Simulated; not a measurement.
C2HF4, doublet, geometry from GFN2-xTB of the parent state (the spin is typed, not shown lowest); SVWN5/STO-3G run with an electronic-structure code.

The input:
Input for the program:
```yaml
crystal:
  periodic: [false, false, false]
  atoms:
    - {symbol: F, position_ang: [1.21847854, -1.25912768, 0.18892919]}
    - {symbol: C, position_ang: [0.71699438, -0.14123909, -0.08720669]}
    - {symbol: F, position_ang: [1.52571455, 0.72625040, -0.50054188]}
    - {symbol: C, position_ang: [-0.77317531, 0.06414834, -0.15981613]}
    - {symbol: F, position_ang: [-1.45496355, -0.71136926, 0.66033986]}
    - {symbol: F, position_ang: [-1.13970605, 1.32584409, -0.04713228]}
    - {symbol: H, position_ang: [-1.00862588, -0.27183330, -1.23221713]}
basis:
  gaussian:
    orbitals: STO-3G
hamiltonian:
  xc: {name: SVWN5}
magnetization: {spin_polarized: true, initial_magnetization: 1}
```

Output, abridged:

```
Functional definition: SVWN5
455 factors; integrals over basis functions are off by at most 3.7e-5 eV
mean field evaluation 1: about -12680.2400 eV, gradient 1.1e1 eV
mean field evaluation 2: about -12679.9986 eV, gradient 1.4e1 eV
mean field evaluation 4: about -12681.0471 eV, gradient 5.9e-1 eV
mean field evaluation 8: about -12680.9638 eV, gradient 3.9e-3 eV
mean field evaluation 16: about -12680.9638 eV, gradient 5.4e-6 eV
mean field -12680.96376940 eV, -466.0168230594 hartree, gradient 5.4e-6 eV, S^2 0.751007; 0 other end points of the search recorded, 0 dependent functions left out
reference -12680.96377941 eV, -466.0168234274 hartree; 25, 24 occupied and 6, 7 virtual orbitals, 455 factors
Total energy: -12680.96377941 eV, -466.0168234274 hartree
```
